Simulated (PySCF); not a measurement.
Gas-phase reaction: 4 B(CH3)3 ⇌ 4 BH3 + 3 C4H8 (cyclic)

Energies from PySCF, thermal terms from the rigid-rotor harmonic-oscillator model, ideal gas at 1 bar. † marks an energy on the PBE0/def2-TZVP geometry and frequencies; other levels use their own. CCSD(T) freezes the core. 6-31G* has spherical d functions here. All species are closed-shell singlets. B3LYP is the form with VWN-RPA correlation. Methyl groups turn as free rotors in B(CH3)3. CCSD(T) isn't extrapolated to the basis-set limit. The harmonic model lacks anharmonicity and excited electronic states, which grow with temperature; levels with a mode under 35 cm⁻¹ are left out.

```tsv
level	ΔE electronic, kJ	ΔH°(298 K), kJ	ΔS°(298 K), J/K	ΔG°(1600 K), kJ
B3LYP/6-31G*	907	881	275	443
BLYP/def2-TZVP†	960	937	272	509
CCSD(T)/def2-SVP†	919	896	272	469
PBE/def2-TZVP†	1003	980	272	552
PBE0/def2-SVP†	1003	980	272	553
ωB97M-V/def2-TZVP†	983	960	272	532
```
ΔH° is lowest at B3LYP/6-31G* and highest at PBE0/def2-SVP†. No reference value is set beside these.
